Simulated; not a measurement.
A self-consistent single point of KF (I4mm, 2 atoms in the cell) with the unnamed code.

Level of theory: PBE (plane waves, PAW; the unnamed code).

The change in words: lattice scaled by 0.98; kpoints.mp_grid.grid: 8 8 8 → 15 15 15. Reference geometry:
```
CELL_PARAMETERS angstrom
      0.00000     2.68838     2.68838
      2.68838     0.00000     2.68838
      2.68838     2.68838     0.00000
ATOMIC_POSITIONS crystal
  K  0.00930 0.00930 0.99070
  F  0.50000 0.50000 0.50000
```

Reference input (self-consistent single point, DFT, PBE, plane waves, default PAW files): basis.ecutwfc = 30.9 Ry; kpoints.mp_grid.grid = 8 8 8; hamiltonian.xc = pbe; hamiltonian.pseudopotentials = {kind: paw} (the program's default PAW files); scf.occupations.method = fermi_dirac; scf.occupations.width = 0.0037 Ry. This run's input differs from it in these lines:

Input for the unnamed code:
```diff
@@ -2,5 +2,5 @@
   lattice:
-    - [0.000000, 2.688375, 2.688375]
-    - [2.688375, 0.000000, 2.688375]
-    - [2.688375, 2.688375, 0.000000]
+    - [0.000000, 2.634608, 2.634608]
+    - [2.634608, 0.000000, 2.634608]
+    - [2.634608, 2.634608, 0.000000]
   atoms:
@@ -11,3 +11,3 @@
 kpoints:
-  mp_grid: { grid: [8, 8, 8] }
+  mp_grid: { grid: [15, 15, 15] }
 hamiltonian:
```

Output (repeated stretches shortened):

```
SCF iter   1: F=—  HF=-2348.772517 eV  |F-HF|=—  |Δ(HF+E_count)|=         —  Δρ=6.99e-4  dr2=8.73e-5  ethr=1.77e-3  ⟨swp⟩=6.1  Hψ=22592  notcnv=0
all-band conjugate gradients solve this SCF's bands
preconditioner: auto → none
SCF iter   2: F=—  HF=-2348.772504 eV  |F-HF|=—  |Δ(HF+E_count)|=   1.32e-5  Δρ=1.16e-3  dr2=3.66e-4  ethr=5.46e-7  ⟨swp⟩=2.1  Hψ=8123  notcnv=0
SCF iter   3: F=—  HF=-2348.772442 eV  |F-HF|=—  |Δ(HF+E_count)|=   6.23e-5  Δρ=4.99e-4  dr2=7.58e-5  ethr=5.46e-7  ⟨swp⟩=2.0  Hψ=5472  notcnv=0
SCF iter   4: F=—  HF=-2348.772463 eV  |F-HF|=—  |Δ(HF+E_count)|=   2.15e-5  Δρ=1.90e-4  dr2=8.43e-6  ethr=4.74e-7  ⟨swp⟩=2.0  Hψ=5472  notcnv=0
SCF iter   5: F=—  HF=-2348.772466 eV  |F-HF|=—  |Δ(HF+E_count)|=   2.74e-6  Δρ=1.44e-4  dr2=5.58e-6  ethr=5.27e-8  ⟨swp⟩=1.1  Hψ=3481  notcnv=0
SCF iter   6: F=—  HF=-2348.772465 eV  |F-HF|=—  |Δ(HF+E_count)|=   9.21e-7  Δρ=7.90e-5  dr2=1.74e-6  ethr=3.49e-8  ⟨swp⟩=1.0  Hψ=3456  notcnv=0
SCF iter   7: F=-2348.772465 eV  HF=-2348.772465 eV  |F-HF|=1.51e-8  |Δ(HF+E_count)|=   4.26e-7  Δρ=8.12e-6  dr2=1.89e-8  ethr=6.25e-10  ⟨swp⟩=3.0  Hψ=13013  notcnv=0
SCF 1 converged in 7 iterations: F = -2348.772465 eV  dr2 = 1.89e-8
Free energy (F): -2348.772465 eV
Internal energy: -2348.772465 eV  (E = F + TS)
E sigma→0 (E₀):  -2348.772465 eV
Fermi energy:    5.107262 eV
--- Forces (eV/Å), atoms counted from 1 ---
  atom   1  K      0.00000000     0.00000000    -0.09607586
  atom   2  F      0.00000000     0.00000000     0.09607296
--- Stress (GPa, compression-positive) ---
        3.016303       0.000000       0.000000
        0.000000       3.016303       0.000000
        0.000000       0.000000       3.167353
  P = ⅓ Tr σ = 3.0667 GPa (30.667 kbar)
  The stress holds the Pulay correction. Without it, at fixed plane waves, as pw.x and ABINIT print it: P = 2.7549 GPa
```

The run converged in 7 iterations. Against the reference run the free energy rises by 13.3 meV/atom, the pressure goes from 0.79 to 3.07 GPa, the largest force goes from 0.073 to 0.096 eV/Å and the gap on the mesh goes from 6.086 to 6.410 eV.

The starting cell has typed, rounded lattice constants, without a prior relaxation at this level. Its lattice was rescaled by up to half a per cent. One atom was moved a little off its site on purpose. For this run, on top of that: lattice scaled by 0.98. With a pressure of about 3 GPa the cell is away from its equilibrium volume at this level. The unnamed code's pressure includes its estimate of the finite-basis (Pulay) stress.
